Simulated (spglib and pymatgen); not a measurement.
Space group P4/mmm (No. 123); a = 2.7470 Å, b = 2.7470 Å, c = 3.6327 Å, α = 90.00°, β = 90.00°, γ = 90.00°

```
atom  site  symmetry       x       y       z
----  ----  --------  ------  ------  ------
V       1d     4/mmm  0.5000  0.5000  0.5000
Ir      1a     4/mmm  0.0000  0.0000  0.0000
```

**Question.** Decompose the zone-centre vibrations into irreducible representations and say which are IR or Raman active.

**Answer.** Point group 4/mmm, 2 atoms in the primitive cell, 6 modes. Γ = 2A2u + 2Eu. Acoustic: A2u + Eu. IR active: A2u + Eu. Raman active: none. Silent: none. (Labels as in phonopy's character tables, standard setting.)

Structure: Materials Project mp-1281, relaxed with DFT. Worked out with spglib and pymatgen to 0.01 Å.
